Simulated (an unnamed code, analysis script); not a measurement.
## CrBr2: which texture of moments is lowest

Do the moments of CrBr2 prefer to cant? Several patterns are started on spinors.

Calculated with the unnamed code; PBE with U = 3.5 eV on Cr d, PAW set soft_2.

## 1. The starting structure

Symmetry: C2/m, No. 12, monoclinic system. The conventional cell has a = 7.489 Å, b = 3.662 Å, c = 6.507 Å, α = 90.00°, β = 96.41°, γ = 90.00°. Cr has 6 Br at 2.55 to 3.20 Å nearest. Br has 3 Cr at 2.55 to 3.20 Å nearest. Farther neighbours and most contacts between anions are not listed.

The cell comes from the Materials Project, a database of computed structures, and the real compound, where it exists, may take another one.

The cell of this run holds 9 atoms, 3 of them with a starting moment; values «a cell» refer to the cell of the run in question.

## 2. Starting state

First a free collinear run, to see which state the typed moments lead to.

File input.yaml:

```yaml
crystal:
  lattice:
    - [-3.744669, 5.493165, 0.0]
    - [-3.744669, -5.493165, 0.0]
    - [3.017822, -1.831055, 6.465946]
  atoms:
    - { symbol: Cr, position: [0.6666666667, 0.3333333333, 0.0], spin: 3.0 }
    - { symbol: Cr, position: [0.3333333333, 0.6666666667, 0.0], spin: 3.0 }
    - { symbol: Cr, position: [0.0, 0.0, 0.0], spin: 3.0 }
    - { symbol: Br, position: [0.176378, 0.765302, 0.233228] }
    - { symbol: Br, position: [0.8430446667, 0.0986353333, 0.233228] }
    - { symbol: Br, position: [0.5097113333, 0.4319686667, 0.233228] }
    - { symbol: Br, position: [0.823622, 0.234698, 0.766772] }
    - { symbol: Br, position: [0.4902886667, 0.5680313333, 0.766772] }
    - { symbol: Br, position: [0.1569553333, 0.9013646667, 0.766772] }
magnetization:
  spin_polarized: true
kpoints:
  mp_grid: { grid: [4, 4, 4] }
hamiltonian:
  xc: pbe
  hubbard: { sites: [{ species: Cr, l: d, u_eff: 3.5 }] }
scf:
  occupations: { method: fermi_dirac, width: 0.05 }
  max_iter: 120
  convergence: { dr2_threshold: 1.0e-08 }
output:
  write_density: true
  write_potential: true
  elf: true
  volumetric_format: npy
```

Launch:

```console
$ dft run input.yaml --threads 2 --pin off --max-ram 5120MiB --backend cpu --events-out ev --progress --plain --runs-dir out
```

Numbers of over 12 decimals in the logs are rounded to 6 here.

What it wrote:

```text
Cr: projections on atomic orbitals take those of the free atom [Ne] 3s2 3p6 3d5 4s1, of charge +0.00 (hamiltonian.pseudopotentials.projection_atoms); the dataset's partial waves leave at most 7.0e-7 of an orbital's norm unspanned inside its sphere
Br: projections on atomic orbitals take those of the free atom [Ar 3d10] 4s2 4p5, of charge +0.00 (hamiltonian.pseudopotentials.projection_atoms); the dataset's partial waves leave at most 2.8e-6 of an orbital's norm unspanned inside its sphere
Engine: dft, aarch64-unknown-linux-gnu
Pseudopotentials: kind: paw
Pseudopotential: Cr, paw, valence charge 14, recommended cutoff 420 eV (normal), Cr.paw
Pseudopotential: Br, paw, valence charge 7, recommended cutoff 420 eV (normal), Br.paw
Functional definition: PBE
  parameter kappa = 0.804
  parameter beta = 0.066725
  exchange = pbe_x(kappa = kappa, mu = beta*pi^2/3)
  correlation = pbe_c(beta = beta)
Crystal: 9 atoms, lattice volume = 266.010 Å³
Basis set: ecut = 420 eV, 5219 PW (Γ)
Bands: 56, of which v1, the nominal top of the filled ones, is band 42 counted from 1 (41 counted from 0)
Symmetry: 6 space group operations
Space group: C2/m (ITA 12), of the structure as read, at distance tolerance 6.4e-5 Å
Magnetic group: BNS 12.58 (UNI 65), of the structure as read, at distance tolerance 6.4e-5 Å
k-points: 36 of 64
Non-local potential: Cr, projectors of the file, l = 0: 3, l = 1: 2, l = 2: 3, l = 3: 1
Non-local potential: Br, projectors of the file, l = 0: 2, l = 1: 2, l = 2: 2
PAW form: soft (Blöchl's): semilocal exchange-correlation on the pseudo side does not see the compensation charge
PAW one-centre angular grid: Cr, 590 points (default); XC on 64 Gauss nodes
PAW one-centre angular grid: Br, 110 points (default); XC on 64 Gauss nodes
Initial density: superposition of atomic densities (chi_scale 0.1, normalization cell, long waves kept (reshape's long-wave potential 0.18 eV rms))
Starting moments: Σ|m| = 9 μB on 3 of 9 sites
Initial wavefunctions: pseudopotential atomic-orbital guess
Functional: x = pbe(κ = 0.804, μ = 0.219515), c = pbe(β = 0.066725)
SCF iter   1: F=—  HF=-26836.083058 eV  |F-HF|=—  |Δ(HF+E_count)|=         —  Δρ=7.53e-2 (↑7.53e-2 ↓2.03e-2)  dr2=3.17e1  dr2_m=3.47e0  M=12.000 μB ∫|m|=13.635 μB  β_m=1.00  ethr=3.10e-3  ⟨swp⟩=9.5  Hψ=17720  notcnv=0  defer=2
preconditioner: auto → Resta (q_TF=auto, 2.251 Å⁻¹)  ε∞=5.9  [insulator: Δε(μ)=0.223 eV  Ē_g=7.986 eV  σ=0.050 eV  W_gap=0.80  n_scr=54 (ndim 8)  ℏωp=17.6 eV  f_vac=0.077  D(μ)=0.55/eV (n_scr^D=0)  ε∞_Penn≈5.9]
spin=Collinear: Resta preconditioning applied to the charge; magnetization (m = ρ↑ − ρ↓) channel mixes plain (no charge-response kernel on spin).
SCF iter   2: F=—  HF=-26832.734361 eV  |F-HF|=—  |Δ(HF+E_count)|=    3.35e0  Δρ=1.66e-2 (↑1.66e-2 ↓8.75e-3)  dr2=2.67e0  dr2_m=1.36e-1  M=12.000 μB ∫|m|=13.545 μB  β_m=1.00  ethr=3.10e-3  ⟨swp⟩=3.0  Hψ=9133  notcnv=0  defer=210
SCF iter   3: F=—  HF=-26833.763494 eV  |F-HF|=—  |Δ(HF+E_count)|=    1.03e0  Δρ=1.08e-2 (↑1.08e-2 ↓6.14e-3)  dr2=9.55e-1  dr2_m=2.08e-2  M=12.000 μB ∫|m|=13.463 μB  β_m=1.00  ethr=3.10e-3  ⟨swp⟩=2.1  Hψ=5360  notcnv=0  defer=210
SCF iter   4: F=—  HF=-26834.209472 eV  |F-HF|=—  |Δ(HF+E_count)|=   4.46e-1  Δρ=2.88e-3 (↑2.88e-3 ↓1.71e-3)  dr2=5.94e-2  dr2_m=2.96e-3  M=12.000 μB ∫|m|=13.411 μB  β_m=0.30  ethr=1.14e-3  ⟨swp⟩=3.1  Hψ=8045  notcnv=0  defer=210
Mixer restart at iter 4: flushing history
spin-set hold released at iteration 4 (site moments contracting): the magnetisation degrees of freedom join the quasi-Newton model from the next iteration; the mixer history was flushed
SCF iter   5: F=—  HF=-26834.526058 eV  |F-HF|=—  |Δ(HF+E_count)|=   3.17e-1  Δρ=2.99e-3 (↑2.99e-3 ↓1.42e-3)  dr2=6.03e-2  dr2_m=2.82e-3  M=12.000 μB ∫|m|=13.298 μB  β_m=0.65  ethr=7.07e-5  ⟨swp⟩=2.7  Hψ=7241  notcnv=0  defer=211
SCF iter   6: F=—  HF=-26834.924950 eV  |F-HF|=—  |Δ(HF+E_count)|=   3.99e-1  Δρ=3.58e-3 (↑3.58e-3 ↓1.29e-3)  dr2=3.88e-2  dr2_m=5.00e-3  M=12.000 μB ∫|m|=13.110 μB  β_m=0.59  ethr=7.07e-5  ⟨swp⟩=2.9  Hψ=8223  notcnv=0  defer=211
SCF iter   7: F=—  HF=-26834.922188 eV  |F-HF|=—  |Δ(HF+E_count)|=   2.76e-3  Δρ=9.08e-4 (↑9.08e-4 ↓4.86e-4)  dr2=2.20e-3  dr2_m=8.63e-4  M=12.000 μB ∫|m|=13.009 μB  β_m=0.79  ethr=4.62e-5  ⟨swp⟩=2.5  Hψ=8226  notcnv=0  defer=210
SCF iter   8: F=—  HF=-26834.926061 eV  |F-HF|=—  |Δ(HF+E_count)|=   3.87e-3  Δρ=2.46e-4 (↑2.46e-4 ↓1.73e-4)  dr2=2.08e-4  dr2_m=8.31e-5  M=12.000 μB ∫|m|=12.965 μB  β_m=0.90  ethr=2.62e-6  ⟨swp⟩=2.1  Hψ=6254  notcnv=0  defer=210
SCF iter   9: F=—  HF=-26834.926580 eV  |F-HF|=—  |Δ(HF+E_count)|=   5.19e-4  Δρ=6.01e-5 (↑6.01e-5 ↓2.05e-5)  dr2=1.39e-5  dr2_m=2.37e-6  M=12.000 μB ∫|m|=12.942 μB  β_m=0.95  ethr=2.48e-7  ⟨swp⟩=2.0  Hψ=6385  notcnv=0  defer=210
SCF iter  10: F=—  HF=-26834.926600 eV  |F-HF|=—  |Δ(HF+E_count)|=   1.98e-5  Δρ=9.17e-6 (↑8.45e-6 ↓9.17e-6)  dr2=1.44e-6  dr2_m=1.02e-8  M=12.000 μB ∫|m|=12.941 μB  β_m=0.97  ethr=1.66e-8  ⟨swp⟩=2.1  Hψ=6112  notcnv=0  defer=210
SCF iter  11: F=—  HF=-26834.926603 eV  |F-HF|=—  |Δ(HF+E_count)|=   2.62e-6  Δρ=9.44e-6 (↑9.44e-6 ↓2.31e-6)  dr2=4.69e-7  dr2_m=4.14e-8  M=12.000 μB ∫|m|=12.941 μB  β_m=0.99  ethr=1.71e-9  ⟨swp⟩=2.0  Hψ=6023  notcnv=0  defer=210
SCF iter  12: F=—  HF=-26834.926603 eV  |F-HF|=—  |Δ(HF+E_count)|=   1.87e-7  Δρ=2.92e-6 (↑2.92e-6 ↓7.60e-7)  dr2=2.68e-8  dr2_m=4.47e-9  M=12.000 μB ∫|m|=12.941 μB  β_m=0.99  ethr=5.58e-10  ⟨swp⟩=2.0  Hψ=5430  notcnv=0  defer=210
SCF iter  13: F=-26834.926603 eV  HF=-26834.926603 eV  |F-HF|=2.95e-10  |Δ(HF+E_count)|=   7.77e-9  Δρ=3.49e-7 (↑3.49e-7 ↓2.14e-7)  dr2=1.06e-9  dr2_m=2.58e-11  M=12.000 μB ∫|m|=12.941 μB  ethr=1.19e-11  ⟨swp⟩=11.9  Hψ=13892  notcnv=0
SCF 1 converged in 13 iterations: F = -26834.926603 eV  dr2 = 1.06e-9
  greatest PAW one-centre occupation: 1.000 electrons in one spin orbital (limit 2), on the Cr atom at site 2 (counted from 0), in its partial waves of l = 0
SCF converged after 13 iterations
Magnetization: 12.0000 μB (48.0000 up, 36.0000 down)
Absolute magnetization: 12.9316 μB (∫|ρ↑−ρ↓|, with the PAW one-centre terms)
Spin contamination: 0.1540 ħ² per cell (⟨S²⟩ above its minimum at these occupations)
Per-site moments (μB) at R_I (Å): [(3.590348, 1.049847), (3.590348, 1.049847), (3.590348, 1.049847), (-0.050445, 1.049847), (-0.050445, 1.049847), (-0.050445, 1.049847), (-0.050445, 1.049847), (-0.050445, 1.049847), (-0.050445, 1.049847)]
Free energy (F): -26834.926603 eV
Harris-Foulkes:  -26834.926603 eV  (|F-HF|=2.95e-10)
Internal energy: -26834.926603 eV  (E = F + TS)
E sigma→0 (E₀):  -26834.926603 eV
Fermi energy:    4.442066 eV
--- Per-component energies (eV) ---
  E_band       = -1150.047158
  E_kinetic    = 1820.624997
  E_local      = -9461.823407  (includes V_loc(G=0)·N_el)
  E_nonlocal   = 680.004450
  E_hartree    = 3891.040756
  E_xc         = -1996.788355
  E_vxc        = -1143.120484  (∫ρ·V_xc dr)
  E_hubbard    = 2.879128  (on-site DFT+U / exact-exchange correction)
  E_vhub       = -18.577288  (the Hubbard potential's part of the band-sum identity)
  E_paw        = -17080.856281  (= ΣΔE_a)
  E_vpaw       = -809.241028  (= ΣTr[D̂ρ^β])
  E_aug_tail   = 0.001054  (compensation charges beyond the density's cutoff)
  E_ewald      = -4690.008944
  E_smearing   = -0.000000  (= −TS)
  E_closure    = 0.000000  (closes the sum)
  Σ components = -26834.926603   (vs F -26834.926603, Δ=0.00e0)
--- Band table (eV; the first three rows and the last of 72) ---
  k-point 0 ↑: bands = [... 38 lower, 1.9910, 2.0336, 2.3464, 2.3605, 2.3992, 2.3992, 2.4473, 3.2430, ... 10 higher]
  k-point 1 ↑: bands = [... 38 lower, 1.9590, 2.0875, 2.1957, 2.3164, 2.3334, 2.3786, 2.4892, 3.0800, ... 10 higher]
  k-point 2 ↑: bands = [... 38 lower, 2.0643, 2.0643, 2.1367, 2.2862, 2.3017, 2.4622, 2.4622, 3.1267, ... 10 higher]
  k-point 35 ↓: bands = [... 38 lower, 7.8505, 8.0426, 8.2446, 8.2446, 8.3175, 8.3175, 8.4031, 8.4031, ... 10 higher]
Occupation matrices written to <dir>
```

It took 54 s on 2 threads of Arm Neoverse V1, shared host; peak memory 1.2 GiB; 1.7 min of CPU time.

In the SCF lines HF is the Harris–Foulkes energy and dr2 the Hartree energy of the density residual, in eV; the loop may stop once dr2 is under the threshold and the program's other checks hold. Hψ counts applications of the Hamiltonian.

Spin moment in the atom's sphere by atom:

```csv
atom,spin moment in the atom's sphere (μB)
Cr1,3.59
Cr2,3.59
Cr3,3.59
Br4,-0.05
Br5,-0.05
Br6,-0.05
Br7,-0.05
Br8,-0.05
Br9,-0.05
```

Tables count atoms from 1; parts of the log count from 0.

The run ends ferromagnetic, with a net moment of 12 μB a cell. Only this order was typed.

Spin density in the ab plane at fractional z = 0.000, with atoms of Cr within 0.2 Å of it.

Values in e/Å³, 10 rows by 16 columns, each cell a mean:
```
2.1 0.6 0.1 0.0 0.0 0.0 0.0 0.0 0.0 0.0 0.0 0.0 0.0 0.1 0.8 2.3
0.1 0.1 0.0 0.0 0.1 0.1 0.2 0.1 0.1 0.0 0.0 0.0 0.0 0.1 0.2 0.2
0.0 0.0 0.0 0.1 0.8 2.2 1.9 0.6 0.1 0.0 0.0 0.0 0.0 0.0 0.0 0.0
0.0 0.0 0.1 0.5 2.2 3.9 1.9 0.3 0.1 0.0 0.0 0.0 0.0 0.0 0.0 0.0
0.0 0.0 0.1 0.3 0.5 0.5 0.2 0.0 0.0 0.0 0.0 0.1 0.1 0.1 0.0 0.0
0.0 0.0 0.0 0.0 0.0 0.0 0.0 0.0 0.0 0.2 0.8 1.2 0.7 0.2 0.0 0.0
0.0 0.0 0.0 0.0 0.0 0.0 0.0 0.0 0.2 1.2 3.9 3.4 0.9 0.1 0.0 0.0
0.0 0.0 0.0 0.0 0.0 0.0 0.0 0.1 0.2 0.9 1.3 0.7 0.2 0.0 0.0 0.0
0.5 0.5 0.2 0.1 0.0 0.0 0.0 0.0 0.1 0.1 0.1 0.0 0.0 0.0 0.1 0.2
3.8 1.7 0.3 0.1 0.0 0.0 0.0 0.0 0.0 0.0 0.0 0.0 0.0 0.1 0.4 2.2
```
Columns run along a (6.6 Å), rows up along b (6.6 Å). Atoms in or near the plane, at fractional coordinates: Cr at (0.67, 0.33), Cr at (0.33, 0.67), Cr at (0.00, 0.00).

Valence density in the ab plane at fractional z = 0.000, with atoms of Cr within 0.2 Å of it. It is the smooth field of the valence electrons, not physical close to the nuclei.

Ten steps, logarithmic in the rise over the least value, from '0' (0 e/Å³) to '9' (20 e/Å³), each cell a mean:
```
962000000000000269
531000000000000246
110000110000000122
000012442000000000
000136874100000000
000159984100000000
000268962000000000
000256531000000000
000122110000110000
000000000012442000
000000000136874100
000000000159984100
000000000268962000
000000000256531000
110000000122110000
442000000000000012
874100000000000136
984100000000000159
```
Columns run along a (6.6 Å), rows up along b (6.6 Å). Atoms in or near the plane, at fractional coordinates: Cr at (0.67, 0.33), Cr at (0.33, 0.67), Cr at (0.00, 0.00).

ELF in the ab plane at fractional z = 0.000, with atoms of Cr within 0.2 Å of it. It is the smooth field of the valence electrons, not physical close to the nuclei.

Ten even steps from '0' (0.06) to '9' (0.93), each cell a mean:
```
961123310001221169
520012110000000146
100001000000000111
111001342000000001
221026874011100002
321159983013210002
221169961123310001
000146520012110000
000111100001000000
000001111001342000
100002221026874011
210002321159983013
310001221169961123
110000000146520012
000000000111100001
332000000001111001
873011100002221026
983013210002321159
```
Columns run along a (6.6 Å), rows up along b (6.6 Å). Atoms in or near the plane, at fractional coordinates: Cr at (0.67, 0.33), Cr at (0.33, 0.67), Cr at (0.00, 0.00).

Signs and angles in the names of the patterns follow the order of the magnetic atoms in the input, which need not be their order in space.

In the spinor runs that follow the search for lower states is off.

## 3. Start: ferro

The parallel pattern comes first.

File input.yaml:

```yaml
crystal:
  lattice:
    - [-3.744669, 5.493165, 0.0]
    - [-3.744669, -5.493165, 0.0]
    - [3.017822, -1.831055, 6.465946]
  atoms:
    - { symbol: Cr, position: [0.6666666667, 0.3333333333, 0.0], spin: 3.59, spin_axis: [0.0, 0.0, 1.0] }
    - { symbol: Cr, position: [0.3333333333, 0.6666666667, 0.0], spin: 3.59, spin_axis: [0.0, 0.0, 1.0] }
    - { symbol: Cr, position: [0.0, 0.0, 0.0], spin: 3.59, spin_axis: [0.0, 0.0, 1.0] }
    - { symbol: Br, position: [0.176378, 0.765302, 0.233228] }
    - { symbol: Br, position: [0.8430446667, 0.0986353333, 0.233228] }
    - { symbol: Br, position: [0.5097113333, 0.4319686667, 0.233228] }
    - { symbol: Br, position: [0.823622, 0.234698, 0.766772] }
    - { symbol: Br, position: [0.4902886667, 0.5680313333, 0.766772] }
    - { symbol: Br, position: [0.1569553333, 0.9013646667, 0.766772] }
kpoints:
  mp_grid: { grid: [4, 4, 4] }
hamiltonian:
  xc: pbe
  hubbard: { sites: [{ species: Cr, l: d, u_eff: 3.5 }] }
scf:
  occupations: { method: fermi_dirac, width: 0.05 }
  max_iter: 120
  convergence: { dr2_threshold: 1.0e-08 }
  lower_state_search: "off"
basis:
  ecutwfc: 420.0
magnetization:
  noncollinear: true
```

What it wrote:

```text
[...]
Crystal: 9 atoms, lattice volume = 266.010 Å³
Basis set: ecut = 420 eV, 5219 PW (Γ)
Bands: 102, of which v1, the nominal top of the filled ones, is band 84 counted from 1 (83 counted from 0)
Symmetry: 6 space group operations
[...]
k-points: 36 of 64
[...]
Starting moments: Σ|m| = 10.77 μB on 3 of 9 sites
[...]
SCF iter   1: F=—  HF=-26837.096232 eV  |F-HF|=—  |Δ(HF+E_count)|=         —  Δρ=7.97e-2  dr2=3.07e1  dr2_m=1.29e0  ethr=3.10e-3  |M|=1.20e1 ∫|m|=1.42e1 μB  |m|>n=0.0e0 m-floor=0.0e0 τ_xc=0.0e0  β_m=1.00  ⟨swp⟩=6.9  Hψ=14225  notcnv=0  defer=23
[...]
spin=Noncollinear: Resta preconditioning applied to the charge; magnetization (m_x, m_y, m_z) channels mix plain (no charge-response kernel on spin).
SCF iter   2: F=—  HF=-26833.746965 eV  |F-HF|=—  |Δ(HF+E_count)|=    3.35e0  Δρ=2.23e-2  dr2=3.54e0  dr2_m=1.46e-1  ethr=3.10e-3  |M|=1.20e1 ∫|m|=1.39e1 μB  |m|>n=0.0e0 m-floor=0.0e0 τ_xc=0.0e0  β_m=1.00  ⟨swp⟩=4.1  Hψ=8099  notcnv=0  defer=304
[...]
SCF iter  18: F=-26834.926603 eV  HF=-26834.926603 eV  |F-HF|=2.18e-10  |Δ(HF+E_count)|=   5.61e-9  Δρ=2.95e-7  dr2=2.78e-10  dr2_m=2.75e-11  ethr=9.52e-12  |M|=1.20e1 ∫|m|=1.29e1 μB  |m|>n=0.0e0 m-floor=0.0e0 τ_xc=0.0e0  ⟨swp⟩=1.0  Hψ=8889  notcnv=0
SCF 1 converged in 18 iterations: F = -26834.926603 eV  dr2 = 2.78e-10
[...]
SCF converged after 18 iterations
Stability not checked: this state was not tested for a lower state beside it, because this non-collinear magnet's GGA is evaluated by the locally collinear projection, under which the energy is not smooth in the magnetisation (locally_collinear_gga; see scf.lower_state_search)
an eigenvalue changed by more than its tolerance at an iteration that met the thresholds in force, so the SCF went on 1 time: the last check found none over its tolerance
Magnetization: |M| = 12.0000 μB,  M = (+0.0000, +0.0000, +12.0000) μB
Absolute magnetization: 12.9316 μB (∫|m|, with the PAW one-centre terms)
Moment direction: held on its axis by an average over the rotations of spin about it
  site 0: m = (+0.0000, +0.0000, +3.5904) μB, |m| = 3.5904 μB  (R = 1.05 Å)
  site 1: m = (+0.0000, +0.0000, +3.5904) μB, |m| = 3.5904 μB  (R = 1.05 Å)
  site 2: m = (+0.0000, +0.0000, +3.5904) μB, |m| = 3.5904 μB  (R = 1.05 Å)
  site 3: m = (+0.0000, +0.0000, -0.0504) μB, |m| = 0.0504 μB  (R = 1.05 Å)
  site 4: m = (+0.0000, +0.0000, -0.0504) μB, |m| = 0.0504 μB  (R = 1.05 Å)
  site 5: m = (+0.0000, +0.0000, -0.0504) μB, |m| = 0.0504 μB  (R = 1.05 Å)
  site 6: m = (+0.0000, +0.0000, -0.0504) μB, |m| = 0.0504 μB  (R = 1.05 Å)
  site 7: m = (+0.0000, +0.0000, -0.0504) μB, |m| = 0.0504 μB  (R = 1.05 Å)
  site 8: m = (+0.0000, +0.0000, -0.0504) μB, |m| = 0.0504 μB  (R = 1.05 Å)
Free energy (F): -26834.926603 eV
[...]
Internal energy: -26834.926603 eV  (E = F + TS)
E sigma→0 (E₀):  -26834.926603 eV
Fermi energy:    4.442055 eV
[...]
--- Hubbard shell moments (per corrected site; Tr N, ν in electrons; μ in μ_B) ---
  shell 0: Tr N=4.6353  μ_S=(+0.0000, -0.0000, +3.9844)  μ_L=(+0.0000, -0.0000, -0.0000)  μ=(+0.0000, -0.0000, +3.9844)  ν=0.0000 along (+0.000, +0.000, +1.000)
[...]
Occupation matrices written to <dir>
```

It took 3.3 min on 2 threads; peak memory 2 GiB.

It ends ferromagnetic; the largest site carries 3.59 μB.

Spin moment in the atom's sphere by atom:

```csv
atom,x (μB),y (μB),z (μB),size
Cr1,0.00,0.00,3.59,3.59
Cr2,0.00,0.00,3.59,3.59
Cr3,0.00,0.00,3.59,3.59
Br4,0.00,0.00,-0.05,0.05
Br5,0.00,0.00,-0.05,0.05
Br6,0.00,0.00,-0.05,0.05
Br7,0.00,0.00,-0.05,0.05
Br8,0.00,0.00,-0.05,0.05
Br9,0.00,0.00,-0.05,0.05
```

## 4. Start: umbrella

A symmetric pattern; a run keeps it where it is stationary.

input.yaml, the sections that differ from step 3:

```yaml
crystal:
  lattice:
    - [-3.744669, 5.493165, 0.0]
    - [-3.744669, -5.493165, 0.0]
    - [3.017822, -1.831055, 6.465946]
  atoms:
    - { symbol: Cr, position: [0.6666666667, 0.3333333333, 0.0], spin: 3.59, spin_axis: [0.894427, 0.0, 0.447214] }
    - { symbol: Cr, position: [0.3333333333, 0.6666666667, 0.0], spin: 3.59, spin_axis: [-0.447214, 0.774597, 0.447214] }
    - { symbol: Cr, position: [0.0, 0.0, 0.0], spin: 3.59, spin_axis: [-0.447214, -0.774597, 0.447214] }
    - { symbol: Br, position: [0.176378, 0.765302, 0.233228] }
    - { symbol: Br, position: [0.8430446667, 0.0986353333, 0.233228] }
    - { symbol: Br, position: [0.5097113333, 0.4319686667, 0.233228] }
    - { symbol: Br, position: [0.823622, 0.234698, 0.766772] }
    - { symbol: Br, position: [0.4902886667, 0.5680313333, 0.766772] }
    - { symbol: Br, position: [0.1569553333, 0.9013646667, 0.766772] }
output:
  write_density: true
  write_potential: true
  elf: true
  volumetric_format: npy
# kpoints, hamiltonian, scf, basis, magnetization: as in step 3
```

What it wrote:

```text
Cr: projections on atomic orbitals take those of the free atom [Ne] 3s2 3p6 3d5 4s1, of charge +0.00 (hamiltonian.pseudopotentials.projection_atoms); the dataset's partial waves leave at most 7.0e-7 of an orbital's norm unspanned inside its sphere
Br: projections on atomic orbitals take those of the free atom [Ar 3d10] 4s2 4p5, of charge +0.00 (hamiltonian.pseudopotentials.projection_atoms); the dataset's partial waves leave at most 2.8e-6 of an orbital's norm unspanned inside its sphere
Engine: dft, aarch64-unknown-linux-gnu
Pseudopotentials: kind: paw
[...]
SCF iter  35: F=—  HF=-26834.937561 eV  |F-HF|=—  |Δ(HF+E_count)|=   3.48e-4  Δρ=5.91e-5  dr2=4.80e-7  dr2_m=4.62e-6  ethr=4.56e-11  |M|=4.91e0 ∫|m|=1.29e1 μB  |m|>n=0.0e0 m-floor=0.0e0 τ_xc=8.4e-2 mc-row=0.0e0  β_m=0.12  ⟨swp⟩=7.1  Hψ=30968  notcnv=0  defer=528
SCF iter  36: F=—  HF=-26834.934314 eV  |F-HF|=—  |Δ(HF+E_count)|=   3.25e-3  Δρ=8.18e-4  dr2=4.15e-6  dr2_m=9.85e-4  ethr=4.56e-11  |M|=4.11e0 ∫|m|=1.29e1 μB  |m|>n=0.0e0 m-floor=0.0e0 τ_xc=3.2e-1 mc-row=0.0e0  β_m=0.05  ⟨swp⟩=7.1  Hψ=32720  notcnv=0  defer=546  recentre
```

Wall time 18 min (2 threads); peak memory 2.9 GiB.

The run was cut off at the time left to it in the session, and no result is taken from it.

[end of part 1 of 2]

[Logs and program files are shortened in this print: banners, set-up blocks, solver, clock and traceback lines can be left out without a mark of their own.]

[Logs are printed without paths, hosts, clocks, repeated set-up lines and the standing remarks that a program may print on its own settings, such as how far it seeks lower states.]

[Hosts, paths, dates, database ids (printed as entryN), source tags and the programs' standing remarks are cut or masked in the printed files.]
